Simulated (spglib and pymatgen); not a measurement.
## LaGa$_{6}$ structure problem

A powder of LaGa₆ is tetragonal.

Simulated powder pattern, Cu Kα1, λ = 1.54056 Å (kinematic, ideal powder, no thermal factors, no anomalous dispersion; the 18 strongest lines at most, above 1 %, up to 2θ = 90°):

```
2θ (°)  I/Imax (%)
------  ----------
31.21           30
31.71          100
34.94           11
35.07           10
37.75           14
40.68          8.6
40.96           32
42.14           49
46.33           20
52.05          8.7
53.36           15
56.61          7.9
60.22           14
61.11           13
69.12          9.6
70.50           14
76.22          8.1
88.82           10
```

What lattice and cell parameters give these lines?

Centring P, a = b = 6.061 Å, c = 7.697 Å, α = β = γ = 90.00°. Lines: 31.21° (112), 31.71° (201), 34.94° (003), 35.07° (211), 37.75° (202), 40.68° (212), 40.96° (113), 42.14° (220), 46.33° (203), 52.05° (114), 53.36° (312), 56.61° (204), 60.22° (313), 61.11° (400), 69.12° (314), 70.50° (421), 76.22° (333), 88.82° (226). The structure behind the pattern has space group P4/nbm, origin choice 1 (No. 125); the lines alone need not fix it.

Coordinates from mp-644739 of the Materials Project (computed, not measured). Worked out with spglib and pymatgen to 0.01 Å.
